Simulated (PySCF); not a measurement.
Gas-phase reaction: 2 SnH₄ + 3 F₂ = 2 SnHF₃ + 3 H₂

Method: PySCF energies plus ideal-gas RRHO corrections (1 bar). † marks an energy on the PBE0/def2-TZVP geometry and frequencies. CCSD(T) freezes the core. All species are closed-shell singlets. Sn: scalar-relativistic def2 core potential, no spin-orbit coupling. SnHF₃: computed as isolated molecules; such fragments, hydroxides, amides, oligomers or adducts are transient or little studied in the gas. CCSD(T) isn't extrapolated to the basis-set limit; its ΔH°(298 K) is -1754.7 kJ in def2-SVP and -1838.7 kJ in def2-TZVPP. The harmonic model lacks anharmonicity and excited electronic states, which grow with temperature; levels with a mode under 35 cm⁻¹ are left out.

ΔH° and ΔS° at 298 K: BLYP/def2-TZVP† -1803 kJ, -47 J/K; CCSD(T)/def2-SVP† -1755 kJ, -47 J/K; CCSD(T)/def2-TZVPP† -1839 kJ, -47 J/K; PBE0/def2-QZVP† -1852 kJ, -47 J/K; PBE0/def2-SVP† -1704 kJ, -47 J/K.

Task: With the heat capacities included, give log10 K (1 bar) at 800, 1200, 1400, 1600, 2500 K from BLYP/def2-TZVP†, CCSD(T)/def2-SVP†, CCSD(T)/def2-TZVPP†, PBE0/def2-QZVP†, PBE0/def2-SVP†.

Result: 
```tsv
T (K)	BLYP/def2-TZVP†	CCSD(T)/def2-SVP†	CCSD(T)/def2-TZVPP†	PBE0/def2-QZVP†	PBE0/def2-SVP†
800	116.1	112.9	118.4	119.3	109.6
1200	77.2	75.1	78.8	79.4	72.9
1400	66.1	64.3	67.5	68.0	62.4
1600	57.8	56.2	59.0	59.4	54.6
2500	36.8	35.8	37.6	37.9	34.7
```
